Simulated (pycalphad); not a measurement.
**Phase fractions of Sn-10.2Zr (wt.%)**

All values are pycalphad results on the COST 507 light-alloy database (1999) (1 atm), not direct measurements. These are 1990s assessments: newer ones move some temperatures and phases. Phase fractions are per mole of atoms.

| T (K) | liquid | SN2ZR |
|---|---|---|
| 1360 | 1.000 | - |
| 1280 | ___ | ___ |
| 1200 | 0.782 | 0.218 |
| 1120 | 0.735 | 0.265 |
| 1040 | 0.705 | 0.295 |
| 960 | ___ | ___ |
| 880 | 0.667 | 0.333 |
| 800 | 0.654 | 0.346 |
| 720 | 0.644 | 0.356 |
| 640 | 0.635 | 0.365 |
| 560 | 0.628 | 0.372 |

**Question.** Fill in the missing entries.

**Answer.** 
- 1280, liquid: 0.860
- 1280, SN2ZR: 0.140
- 960, liquid: 0.683
- 960, SN2ZR: 0.317

Database names, with the compositions (at.%) that they take in these runs: SN2ZR: Sn 67 Zr 33.
